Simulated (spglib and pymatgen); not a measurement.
Total pair distribution g(r) of the ideal crystal, all pairs weighted alike, broadened by a Gaussian of σ = 0.08 Å:

```
r (Å) | g(r)
      2.2 |  0.00
      2.3 |  0.03
      2.4 | ## 0.29
      2.5 | #### 0.56
      2.6 | ## 0.23
      2.7 | # 0.14
      2.8 | ######### 1.32
      2.9 | ########################## 3.80
      3.0 | ############################## 4.41
      3.1 | ################## 2.60
      3.2 | #### 0.60
      3.3 | ######### 1.30
      3.4 | ################# 2.43
      3.5 | ####### 0.99
      3.6 | ## 0.31
      3.7 | ##### 0.80
      3.8 | ####### 1.04
      3.9 | ### 0.40
      4.0 | #### 0.56
      4.1 | ########### 1.55
      4.2 | ######### 1.28
      4.3 | ## 0.29
      4.4 |  0.04
      4.5 | ## 0.26
      4.6 | #### 0.66
      4.7 | ### 0.39
      4.8 | ## 0.29
      4.9 | #### 0.57
      5.0 | ######### 1.36
      5.1 | ########### 1.57
      5.2 | #### 0.62
      5.3 | ## 0.30
      5.4 | ###### 0.89
      5.5 | ################### 2.72
      5.6 | ##################### 3.07
      5.7 | ########## 1.42
      5.8 | ####### 1.04
      5.9 | ##### 0.75
      6.0 | ## 0.30
```

**Question.** To which candidate does the pair distribution belong?
(A) Dy(CoGe)2, I4/mmm (No. 139), a = b = 3.9188 Å, c = 10.0487 Å, α = β = γ = 90.00°
(B) Dy2CdGe2, P4/mbm (No. 127), a = b = 7.2860 Å, c = 4.1699 Å, α = β = γ = 90.00°
(C) CdGeAs2, I-42d (No. 122), a = b = 5.9778 Å, c = 11.3286 Å, α = β = γ = 90.00°

**Answer.** B, Dy2CdGe2, P4/mbm (No. 127), a = b = 7.2860 Å, c = 4.1699 Å, α = β = γ = 90.00°

Other candidates: Dy(CoGe)2, DFT-relaxed, Materials Project mp-19771; CdGeAs2, DFT-relaxed, Materials Project mp-4953.

Coordinates from mp-1079838 of the Materials Project (computed, not measured). By spglib and pymatgen, symprec 0.01 Å.
